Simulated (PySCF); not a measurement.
B(AsH2)(H)(OMe) (CH₆AsBO), SMILES COB[AsH2]. Heavy atoms are numbered as in [BH:1]([AsH2:2])[O:6][CH3:7]. Hydrogens are named by the atom that carries them.

Coordinates come from a B3LYP-D3(BJ)/def2-SVP optimisation. The structure was generated by enumeration, and PubChem lists no compound with its InChIKey, so it may never have been made. The values are those of a single conformer.

These are HF/def2-TZVP (PySCF) values and carry that method's errors.

ESP charges are fitted to the potential on shells at 1.4 to 2.0 van der Waals radii. Atomic charges (e), one atom of each kind:

```json
[
 {"atom": "B1 (BH)", "meta-Löwdin": "___", "ESP fit": "0.41", "IAO": "0.20"},
 {"atom": "As2 (AsH2)", "meta-Löwdin": "___", "ESP fit": "-0.24", "IAO": "0.17"},
 {"atom": "H on As2", "meta-Löwdin": "___", "ESP fit": "0.04", "IAO": "-0.07"},
 {"atom": "H on B1", "meta-Löwdin": "-0.04", "ESP fit": "-0.10", "IAO": "-0.05"},
 {"atom": "O6", "meta-Löwdin": "-0.44", "ESP fit": "-0.27", "IAO": "-0.46"},
 {"atom": "C7 (CH3)", "meta-Löwdin": "-0.03", "ESP fit": "-0.25", "IAO": "-0.11"},
 {"atom": "H on C7", "meta-Löwdin": "0.10", "ESP fit": "0.14", "IAO": "0.13"}
]
```

Some entries are withheld; supply them. (Estimate from the structure and the level; the computed values follow.)


- B1 (BH), meta-Löwdin: 0.19
- As2 (AsH2), meta-Löwdin: 0.10
- H on As2, meta-Löwdin: -0.04

Computed Mayer and Wiberg (Löwdin basis) orders of the bonds:
```tsv
bond	Mayer	Wiberg
B1–As2	1.11	1.47
B1–O6	1.28	1.95
O6–C7	0.86	1.36
```
